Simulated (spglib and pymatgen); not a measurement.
## Pm$_{2}$Mg: a form to analyse

The cell below is in an arbitrary setting: basis, origin, orientation and order of atoms are not standard.

```cif
data_Mg2Pm4
_chemical_formula_sum 'Mg2 Pm4'
_space_group_name_H-M_alt 'P 1'
_space_group_IT_number 1
_cell_length_a 7.64436
_cell_length_b 8.54092
_cell_length_c 11.65327
_cell_angle_alpha 48.659
_cell_angle_beta 145.031
_cell_angle_gamma 153.512
loop_
_space_group_symop_operation_xyz
  'x, y, z'
loop_
_atom_site_label
_atom_site_type_symbol
_atom_site_fract_x
_atom_site_fract_y
_atom_site_fract_z
_atom_site_occupancy
Mg1 Mg 0.42477 0.88301 0.67378 1
Mg2 Mg 0.86955 0.87375 0.65526 1
Pm1 Pm 0.71402 0.53861 0.98498 1
Pm2 Pm 0.58030 0.21815 0.34406 1
Pm3 Pm 0.12378 0.22712 0.36200 1
Pm4 Pm 0.17054 0.52964 0.96704 1
```

### Question
What is the symmetry of this crystal? Give space group, standard cell and sites.

### Answer
Monoclinic, point group 2/m, Pearson symbol mS12; the primitive cell holds 6 atoms. Sites, in one of the equivalent choices of origin:

Space group C2/m (No. 12); a = 13.3579 Å, b = 3.8093 Å, c = 7.6444 Å, α = γ = 90.00°, β = 106.57°

| atom | site | symmetry | x | y | z |
|---|---|---|---|---|---|
| Pm | 4i | m | 0.1513 | 0.0000 | 0.5696 |
| Pm | 4i | m | 0.1602 | 0.0000 | 0.0862 |
| Mg | 4i | m | 0.4954 | 0.0000 | 0.2363 |

The structure is the DFT-relaxed one (GGA, GGA+U or r2SCAN) of Materials Project entry mp-1186484. Analysis: spglib and pymatgen, 0.01 Å.
